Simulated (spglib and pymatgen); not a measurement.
**Ge3Rh2Se3 structure problem**

Space group R-3, hexagonal axes (No. 148); a = b = 12.125 Å, c = 14.936 Å, α = β = 90.00°, γ = 120.00°

```csv
atom,site,symmetry,x,y,z
Ge,18f,1,0.1738,0.1633,0.1610
Ge,18f,1,0.1216,0.3922,0.2274
Rh,6c,3.,0.0000,0.0000,0.2471
Rh,18f,1,0.1700,0.3343,0.0842
Se,18f,1,0.3841,0.2632,0.2632
Se,18f,1,0.0244,0.1868,0.3339
```

Primitive lattice vectors (Å):
```
 6.0624   3.5002   4.9785
-6.0624   3.5002   4.9785
 0.0000  -7.0003   4.9785
```

### Question
Give the reciprocal lattice vectors (with 2π) and the volume of the Brillouin zone.

### Answer
rows in 1/Å:
```
 0.5182   0.2992   0.4207
-0.5182   0.2992   0.4207
 0.0000  -0.5984   0.4207
```

Zone volume 0.3913 Å⁻³.

### Question
Reduce the Γ-centred 4×4×4 Monkhorst–Pack mesh by symmetry and time reversal: how many points are left?

### Answer
14 of 64.

### Question
Which high-symmetry points and path would a band plot use?

### Answer
This is not unique; one that fits is the path of Hinuma et al. (seekpath, lattice type hR1): Γ–T, T–H_2, H_0–L, L–Γ, Γ–S_0, S_2–F, F–Γ.

```json
[
 {"point": "Γ", "k1": "0.0000", "k2": "0.0000", "k3": "0.0000"},
 {"point": "T", "k1": "0.5000", "k2": "0.5000", "k3": "0.5000"},
 {"point": "H_2", "k1": "0.5038", "k2": "0.4962", "k3": "0.5000"},
 {"point": "H_0", "k1": "0.5000", "k2": "-0.4962", "k3": "0.4962"},
 {"point": "L", "k1": "0.5000", "k2": "0.0000", "k3": "0.0000"},
 {"point": "S_0", "k1": "0.4981", "k2": "-0.4981", "k3": "0.0000"},
 {"point": "S_2", "k1": "0.5019", "k2": "0.0000", "k3": "0.4981"},
 {"point": "F", "k1": "0.5000", "k2": "0.0000", "k3": "0.5000"}
]
```

Structure: Materials Project mp-976401, relaxed with DFT. Worked out with spglib and pymatgen to 0.01 Å.
